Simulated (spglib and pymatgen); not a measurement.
Simulated powder pattern, Fe Kα, λ = 1.93735 Å (kinematic, ideal powder, no thermal factors, no anomalous dispersion; the 14 strongest lines at most, above 1 %, up to 2θ = 90°):

| 2θ (°) | I/Imax (%) |
|---|---|
| 23.64 | 13 |
| 26.66 | 30 |
| 30.04 | 100 |
| 41.08 | 41 |
| 44.84 | 21 |
| 47.94 | 8.0 |
| 51.31 | 19 |
| 54.92 | 17 |
| 62.43 | 14 |
| 68.08 | 29 |
| 72.17 | 8.5 |
| 73.51 | 17 |
| 80.10 | 14 |
| 82.70 | 11 |

**Question.** Which structure gives this pattern?
A) Rb2NiF4, I4/mmm (No. 139), a = b = 4.0837 Å, c = 13.6575 Å, α = β = γ = 90.00°
B) K2NiF4, I4/mmm (No. 139), a = b = 4.0021 Å, c = 12.9996 Å, α = β = γ = 90.00°
C) AgPbF6, P-1 (No. 2), a = 5.1692 Å, b = 5.2071 Å, c = 5.7677 Å, α = 89.12°, β = 65.98°, γ = 61.46°
D) NiPbF6, R-3, hexagonal axes (No. 148), a = b = 5.0794 Å, c = 14.1865 Å, α = β = 90.00°, γ = 120.00°

**Answer.** D, NiPbF6, R-3, hexagonal axes (No. 148), a = b = 5.0794 Å, c = 14.1865 Å, α = β = 90.00°, γ = 120.00°

Other candidates: K2NiF4, DFT-relaxed, Materials Project mp-556546; Rb2NiF4, DFT-relaxed, Materials Project mp-561317; AgPbF6, DFT-relaxed, Materials Project mp-1206101.

Coordinates from mp-20854 of the Materials Project (computed, not measured). Worked out with spglib and pymatgen to 0.01 Å.
